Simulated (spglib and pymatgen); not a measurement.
Total pair distribution g(r) of the ideal crystal, all pairs weighted alike, broadened by a Gaussian of σ = 0.08 Å:

(r (Å), g(r)): (1.7, 0.00); (1.8, 0.11); (1.9, 0.94); (2.0, 1.92); (2.1, 1.80); (2.2, 1.33); (2.3, 0.30); (2.4, 0.01); (2.5, 0.00); (2.6, 0.04); (2.7, 0.62); (2.8, 2.42); (2.9, 4.08); (3.0, 3.63); (3.1, 1.66); (3.2, 0.30); (3.3, 0.01); (3.4, 0.07); (3.5, 0.67); (3.6, 1.41); (3.7, 0.63); (3.8, 0.07); (3.9, 0.13); (4.0, 0.44); (4.1, 1.31); (4.2, 1.44); (4.3, 0.50); (4.4, 0.17); (4.5, 0.60); (4.6, 1.99); (4.7, 1.91); (4.8, 0.54); (4.9, 0.49); (5.0, 2.27); (5.1, 3.56); (5.2, 1.85); (5.3, 0.29); (5.4, 0.01); (5.5, 0.00); (5.6, 0.00); (5.7, 0.16); (5.8, 1.22); (5.9, 1.92); (6.0, 0.69)

Problem. To which candidate does the pair distribution belong?
A. Sr2YTaO6, I4/m (No. 87), a = b = 5.7894 Å, c = 8.3972 Å, α = β = γ = 90.00°
B. Sr3Ta2ZnO9, P-3m1 (No. 164), a = b = 5.7253 Å, c = 7.0741 Å, α = β = 90.00°, γ = 120.00°
C. SrLi2Ta2O7, I4/mmm (No. 139), a = b = 3.9407 Å, c = 18.0594 Å, α = β = γ = 90.00°
D. Sr2LuTaO6, Fm-3m (No. 225), a = b = c = 8.3173 Å, α = β = γ = 90.00°

Solution. D, Sr2LuTaO6, Fm-3m (No. 225), a = b = c = 8.3173 Å, α = β = γ = 90.00°

Other candidates: SrLi2Ta2O7, DFT-relaxed, Materials Project mp-6259; Sr2YTaO6, DFT-relaxed, Materials Project mp-1080719; Sr3Ta2ZnO9, DFT-relaxed, Materials Project mp-1103389.

Structure: Materials Project mp-1205553, relaxed with DFT. By spglib and pymatgen, symprec 0.01 Å.
